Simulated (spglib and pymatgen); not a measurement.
The cell below is in an arbitrary setting: basis, origin, orientation and order of atoms are not standard.

```yaml
crystal:
  lattice:
    - [14.00467, 5.89517, -18.42274]
    - [-0.00404, 14.79773, -10.74552]
    - [-9.48554, 3.36040, 9.34220]
  atoms:
    - { symbol: Cu, position: [0.76752, 0.74076, 0.27697] }
    - { symbol: Cu, position: [0.51752, 0.24076, 0.77697] }
    - { symbol: K, position: [0.08749, 0.74076, 0.27697] }
    - { symbol: K, position: [0.83749, 0.24076, 0.77697] }
    - { symbol: K, position: [0.19755, 0.24076, 0.77697] }
    - { symbol: K, position: [0.44755, 0.74076, 0.27697] }
    - { symbol: Se, position: [0.61109, 0.20734, 0.54319] }
    - { symbol: Se, position: [0.12333, 0.27418, 0.40951] }
    - { symbol: Se, position: [0.47359, 0.70734, 0.04319] }
    - { symbol: Se, position: [0.81145, 0.27418, 0.01075] }
    - { symbol: Se, position: [0.67395, 0.77418, 0.51075] }
    - { symbol: Se, position: [0.16171, 0.70734, 0.64443] }
    - { symbol: Se, position: [0.52421, 0.20734, 0.14443] }
    - { symbol: Se, position: [0.76083, 0.77418, 0.90951] }
    - { symbol: V, position: [0.26752, 0.74076, 0.27697] }
    - { symbol: V, position: [0.01752, 0.24076, 0.77697] }
```

Problem. Reduce this cell to its standard setting and name the space group.

Solution. Orthorhombic, point group mmm, Pearson symbol oF64; the primitive cell holds 16 atoms. Sites, in one of the equivalent choices of origin:

Space group Fddd, origin choice 1 (No. 70); a = 5.6472 Å, b = 13.5608 Å, c = 23.8806 Å, α = 90.00°, β = 90.00°, γ = 90.00°

```tsv
atom	site	symmetry	x	y	z
K	16g	..2	0.0000	0.0000	0.3200
V	8b	222	0.5000	0.5000	0.5000
Cu	8a	222	0.0000	0.0000	0.0000
Se	32h	1	0.2667	0.0997	0.0562
```

Coordinates from mp-15220 of the Materials Project (computed, not measured). By spglib and pymatgen, symprec 0.01 Å.
